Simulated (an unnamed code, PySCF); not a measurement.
Reaction (SMILES): CC(C)O [propan-2-ol] -> C[CH]O + [CH3] (CH3) (the C-C bond at the site shown breaks; other sites are not compared here)
Structures are relaxed separately at B3LYP-D3(BJ)/def2-TZVP in the unnamed code, one conformer each, not searched for the lowest.

Wanted: bond dissociation energy (enthalpy at 298 K, with B3LYP-D3(BJ) rigid-rotor harmonic-oscillator terms from PySCF), in eV. Cores are frozen in the correlated levels unless marked. Open shells are spin-unrestricted. Spin-orbit coupling is left out. No relativistic terms. Basis-set limits of correlation are two-point, X^-3; Hartree-Fock from the larger set. The bracket is a focal-point correction in the basis named.

```tsv
level	program	bond dissociation energy (eV)	minus last row
BLYP-D3(BJ)/def2-TZVPD	unnamed code + dftd3	3.41	-0.39
PBE0/def2-SVP	unnamed code	3.65	-0.15
TPSSh-D4/def2-TZVPD	PySCF + dftd4	3.41	-0.39
B2GP-PLYP-D4/def2-TZVPD	unnamed code + dftd4	3.64	-0.16
RI-MP2/CBS(cc-pVTZ,cc-pVQZ)	unnamed code	4.00	0.20
CCSD(T)/cc-pVDZ	unnamed code	3.65	-0.15
RI-MP2/CBS(cc-pVTZ,cc-pVQZ)+[CCSD(T)-MP2]/cc-pVTZ	unnamed code	3.80	0.00
```
